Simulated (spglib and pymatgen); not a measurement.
```
EuOF
1.0
    1.95400     1.12814     6.42118
   -1.95400     1.12814     6.42118
    0.00000    -2.25628     6.42118
Eu O F
2 2 2
Direct
  0.24257   0.24257   0.24257
  0.75743   0.75743   0.75743
  0.12264   0.12264   0.12264
  0.87736   0.87736   0.87736
  0.62938   0.62938   0.62938
  0.37062   0.37062   0.37062
```

### Question
Give the reciprocal lattice vectors (with 2π) and the volume of the Brillouin zone.

### Answer
rows in 1/Å:
```
 1.6078   0.9282   0.3262
-1.6078   0.9282   0.3262
 0.0000  -1.8565   0.3262
```

Zone volume 2.921 Å⁻³.

### Question
How many irreducible k-points remain of a Γ-centred 10×10×10 mesh, with time reversal?

### Answer
116 of 1000.

Coordinates from mp-22338 of the Materials Project (computed, not measured). By spglib and pymatgen, symprec 0.01 Å.
